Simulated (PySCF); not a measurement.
C3H8O, SMILES CC(C)O.

Coordinates come from a PBE-D3(BJ)/def2-SVP optimisation. The values are those of a single conformer.

Computed with PBE-D3(BJ)/def2-SVP in PySCF 2.14.0.

Frequencies are harmonic and unscaled.

Q: Estimate the vibrational spectrum. (The exact figures need the calculation; the answer reports its results.)

A: 
```
mode  ν (cm⁻¹)  IR (km/mol)  moving atoms (share of kinetic energy)
----  --------  -----------  --------------------------------------
1          225          3.4                                  H 97 %
2          270          1.8                                  H 92 %
3          309        100.3                                  H 94 %
4          353          3.2                  C 44 %, H 43 %, O 13 %
5          406         11.5                  O 36 %, C 33 %, H 32 %
6          473          6.1                  H 41 %, C 40 %, O 19 %
7          817          2.8                  C 51 %, H 34 %, O 15 %
8          892          0.3                          H 83 %, C 17 %
9          914          3.0                          H 69 %, C 30 %
10         948         31.9                  H 44 %, C 33 %, O 22 %
11        1062         25.6                          H 58 %, C 41 %
12        1127         14.5                          C 50 %, H 44 %
13        1149         52.2                   C 51 %, H 41 %, O 9 %
14        1234         50.2                          H 86 %, C 10 %
15        1311          8.8                          H 80 %, C 19 %
16        1327          4.6                          H 79 %, C 19 %
17        1344         23.9                          H 73 %, C 27 %
18        1372         20.6                          H 71 %, C 27 %
19        1403          1.2                                  H 95 %
20        1410          4.8                                  H 94 %
21        1424          5.9                          H 85 %, C 14 %
22        1434          4.2                                  H 92 %
23        2868         72.4                                  H 92 %
24        2959         19.3                                  H 97 %
25        2977         12.0                                  H 97 %
26        3046         25.6                           H 91 %, C 9 %
27        3063          8.4                           H 91 %, C 9 %
28        3069         27.7                           H 91 %, C 9 %
29        3081         16.9                          H 90 %, C 10 %
30        3704         11.8                                  H 94 %
```
